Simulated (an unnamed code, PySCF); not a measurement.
Si(F)2(Br)(Me) (CH₃BrF₂Si), SMILES C[Si](F)(F)Br. Atoms are numbered in the order given.

```xyz
8

C     -1.5816    -1.6114     0.0000
Si     0.0686    -0.8025     0.0000
F      0.9278    -1.2467     1.2872
F      0.9278    -1.2467    -1.2872
Br    -0.0686     1.3910     0.0000
H     -2.1525    -1.3168     0.8926
H     -2.1525    -1.3168    -0.8926
H     -1.4660    -2.7061     0.0000
```

Geometry: PBE0-D3(BJ)/def2-SVP.

Vertical ionisation energy (IE) and electron affinity (EA) in eV. Rows of orbital energies are one-electron estimates. Where ΔSCF, EOM or ADC give a negative EA the extra electron is unbound and the value depends on the basis.

| level | IE | EA |
|---|---|---|
| −ε(HOMO), −ε(LUMO), CAM-B3LYP/def2-TZVP (PySCF) | 10.33 | -1.40 |
| −ε(HOMO), −ε(LUMO), PBE/def2-TZVP (PySCF) | 7.66 | 0.49 |
| ΔSCF, CAM-B3LYP/def2-SVPD (unnamed code), final states of multiplicity 2 and 2 | 11.57 | -1.17 |
| ΔSCF, PBE/def2-SVPD (unnamed code), final states of multiplicity 2 and 2 | 11.10 | -0.86 |

Task: What vertical singlet–triplet gap does ΔSCF give with CAM-B3LYP/def2-SVPD (unnamed code) and with PBE/def2-SVPD (unnamed code)? (Estimate from the structure and the level; the computed values follow.)

Result: 7.44 and 6.97 eV (triplet above singlet where positive).
